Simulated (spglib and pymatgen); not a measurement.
Zr₃P in P4₂/n

Space group P4₂/n, origin choice 1 (No. 86); a = 10.8405 Å, b = 10.8405 Å, c = 5.3708 Å, α = 90.00°, β = 90.00°, γ = 90.00°

```
atom  site  symmetry       x       y       z
----  ----  --------  ------  ------  ------
Zr      8g         1  0.0274  0.1370  0.7212
Zr      8g         1  0.2846  0.1797  0.0150
Zr      8g         1  0.5847  0.1072  0.0377
P       8g         1  0.0410  0.2062  0.2129
```

Expand the sites to the full conventional cell.

32 atoms, in fractional coordinates:

```csv
atom,x,y,z
Zr,0.0274,0.1370,0.7212
Zr,0.1370,0.9726,0.2788
Zr,0.3630,0.5274,0.2212
Zr,0.4726,0.3630,0.7788
Zr,0.5274,0.6370,0.7788
Zr,0.6370,0.4726,0.2212
Zr,0.8630,0.0274,0.2788
Zr,0.9726,0.8630,0.7212
Zr,0.1797,0.7154,0.9850
Zr,0.2154,0.3203,0.4850
Zr,0.2846,0.1797,0.0150
Zr,0.3203,0.7846,0.5150
Zr,0.6797,0.2154,0.5150
Zr,0.7154,0.8203,0.0150
Zr,0.7846,0.6797,0.4850
Zr,0.8203,0.2846,0.9850
Zr,0.0847,0.6072,0.4623
Zr,0.1072,0.4153,0.9623
Zr,0.3928,0.0847,0.5377
Zr,0.4153,0.8928,0.0377
Zr,0.5847,0.1072,0.0377
Zr,0.6072,0.9153,0.5377
Zr,0.8928,0.5847,0.9623
Zr,0.9153,0.3928,0.4623
P,0.0410,0.2062,0.2129
P,0.2062,0.9590,0.7871
P,0.2938,0.5410,0.7129
P,0.4590,0.2938,0.2871
P,0.5410,0.7062,0.2871
P,0.7062,0.4590,0.7129
P,0.7938,0.0410,0.7871
P,0.9590,0.7938,0.2129
```

Structure: Materials Project mp-22447, relaxed with DFT. (spglib and pymatgen; tolerance 0.01 Å.)
